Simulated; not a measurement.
Space group I4₁/amd, origin choice 1 (No. 141); a = b = 4.0185 Å, c = 10.6469 Å, α = β = γ = 90.00°

| atom | site | symmetry | x | y | z |
|---|---|---|---|---|---|
| Hf | 4b | -4m2 | 0.0000 | 0.0000 | 0.5000 |
| O | 8e | 2mm. | 0.0000 | 0.0000 | 0.2983 |

Problem. Treat the ions as point charges Hf +4, O -2: what are the Madelung potentials and the lattice sum per formula unit?

Solution. Ewald energy -131.80 eV per HfO2 (-12717 kJ/mol). Potentials: Hf (4b) -41.39 V, O (8e) 24.50 V (zero of potential: the cell average). This is the point-charge term alone, without repulsion, polarisation or covalency.

Relaxed structure: PBE, not spin-polarised, no dispersion term. These elements were put into this structure type; it need not be a real phase. Analysis: spglib and pymatgen, 0.01 Å.
